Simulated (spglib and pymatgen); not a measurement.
Simulated powder pattern, Co Kα, λ = 1.79026 Å (kinematic, ideal powder, no thermal factors, no anomalous dispersion; the 14 strongest lines at most, above 1 %, up to 2θ = 90°):

```json
[
 {"2θ (°)": "21.49", "I/Imax (%)": "100"},
 {"2θ (°)": "36.59", "I/Imax (%)": "56"},
 {"2θ (°)": "42.23", "I/Imax (%)": "39"},
 {"2θ (°)": "43.42", "I/Imax (%)": "12"},
 {"2θ (°)": "43.79", "I/Imax (%)": "7.0"},
 {"2θ (°)": "44.37", "I/Imax (%)": "16"},
 {"2θ (°)": "44.66", "I/Imax (%)": "19"},
 {"2θ (°)": "54.60", "I/Imax (%)": "25"},
 {"2θ (°)": "55.34", "I/Imax (%)": "41"},
 {"2θ (°)": "71.72", "I/Imax (%)": "11"},
 {"2θ (°)": "72.26", "I/Imax (%)": "17"},
 {"2θ (°)": "73.32", "I/Imax (%)": "9.5"},
 {"2θ (°)": "78.72", "I/Imax (%)": "6.8"},
 {"2θ (°)": "80.56", "I/Imax (%)": "10"}
]
```

### Question
Pick the candidate that matches the pattern.
(A) LiCuO2, C2/m (No. 12), a = 5.7058 Å, b = 2.6972 Å, c = 5.5119 Å, α = γ = 90.00°, β = 119.43°
(B) MnCuO2, C2/m (No. 12), a = 5.5752 Å, b = 2.8928 Å, c = 5.8746 Å, α = γ = 90.00°, β = 103.97°
(C) LiMnO2, C2/m (No. 12), a = 5.4407 Å, b = 2.8099 Å, c = 5.3578 Å, α = γ = 90.00°, β = 116.23°
(D) ScCuO2, R-3m, hexagonal axes (No. 166), a = b = 3.2232 Å, c = 17.0687 Å, α = β = 90.00°, γ = 120.00°

### Answer
A, LiCuO2, C2/m (No. 12), a = 5.7058 Å, b = 2.6972 Å, c = 5.5119 Å, α = γ = 90.00°, β = 119.43°

Other candidates: LiMnO2, DFT-relaxed, Materials Project mp-754656; ScCuO2, DFT-relaxed, Materials Project mp-4636; MnCuO2, DFT-relaxed, Materials Project mp-510589.

Coordinates from mp-9158 of the Materials Project (computed, not measured). (spglib and pymatgen; tolerance 0.01 Å.)
